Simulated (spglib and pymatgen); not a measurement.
**SmAlO3: one structure**

An unreduced description of a crystal follows.

```yaml
crystal:
  lattice:
    - [-6.63932, 5.06741, -3.73193]
    - [7.38630, -1.03670, 0.40207]
    - [6.39404, -8.40155, -0.35898]
  atoms:
    - { symbol: Al, position: [0.69424, 0.48497, 0.14442] }
    - { symbol: Al, position: [0.69424, 0.48497, 0.64442] }
    - { symbol: Al, position: [0.69424, 0.98497, 0.14442] }
    - { symbol: Al, position: [0.69424, 0.98497, 0.64442] }
    - { symbol: O, position: [0.63759, 0.66866, 0.15408] }
    - { symbol: O, position: [0.74789, 0.22609, 0.42157] }
    - { symbol: O, position: [0.64059, 0.17309, 0.86727] }
    - { symbol: O, position: [0.77021, 0.30128, 0.65408] }
    - { symbol: O, position: [0.19489, 0.74385, 0.92157] }
    - { symbol: O, position: [0.61827, 0.66866, 0.63476] }
    - { symbol: O, position: [0.19359, 0.79685, 0.36727] }
    - { symbol: O, position: [0.74789, 0.79685, 0.42157] }
    - { symbol: O, position: [0.64059, 0.74385, 0.86727] }
    - { symbol: O, position: [0.19489, 0.17309, 0.92157] }
    - { symbol: O, position: [0.19359, 0.22609, 0.36727] }
    - { symbol: O, position: [0.75089, 0.30128, 0.13476] }
    - { symbol: Sm, position: [0.21539, 0.22813, 0.67241] }
    - { symbol: Sm, position: [0.22907, 0.74181, 0.17241] }
    - { symbol: Sm, position: [0.15941, 0.22813, 0.11643] }
    - { symbol: Sm, position: [0.17309, 0.74181, 0.61643] }
```

Q: Reduce this cell to its standard setting and name the space group.

A: Orthorhombic, point group mmm, Pearson symbol oP20; the primitive cell holds 20 atoms. Sites, in one of the equivalent choices of origin:

Space group Pnma (No. 62); a = 5.2832 Å, b = 7.4695 Å, c = 5.2813 Å, α = 90.00°, β = 90.00°, γ = 90.00°

```csv
atom,site,symmetry,x,y,z
Sm,4c,.m.,0.0280,0.2500,0.9932
Al,4b,-1,0.0000,0.0000,0.5000
O,8d,1,0.2228,0.5354,0.2235
O,4c,.m.,0.4903,0.2500,0.0663
```

Structure: Materials Project mp-7405, relaxed with DFT. Worked out with spglib and pymatgen to 0.01 Å.
